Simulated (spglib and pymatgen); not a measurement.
**Lu2In in P6₃/mmc**

Space group P6₃/mmc (No. 194); a = 5.242 Å, b = 5.242 Å, c = 6.562 Å, α = 90.00°, β = 90.00°, γ = 120.00°

```
atom  site  symmetry       x       y       z
----  ----  --------  ------  ------  ------
Lu      2a      -3m.  0.0000  0.0000  0.0000
Lu      2d      -6m2  0.6667  0.3333  0.2500
In      2c      -6m2  0.3333  0.6667  0.2500
```

All Lu atoms are moved by 0.15 Å along [111], the rest is kept.

### Question
Give the symmetry of the changed crystal and its independent sites.

### Answer
Monoclinic, point group m (order 2, from 24), Pearson symbol mS12. Geometry alone; nothing is said of energy. Sites in one of the equivalent settings:

Space group Cc (No. 9); a = 5.242 Å, b = 9.080 Å, c = 6.562 Å, α = β = γ = 90.00°

```tsv
atom	site	symmetry	x	y	z
Lu	4a	1	0.0179	0.0000	0.0179
Lu	4a	1	0.0179	0.3333	0.2679
In	4a	1	0.0000	0.6667	0.2500
```

The structure is the DFT-relaxed one (GGA, GGA+U or r2SCAN) of Materials Project entry mp-1250. Worked out with spglib and pymatgen to 0.01 Å.
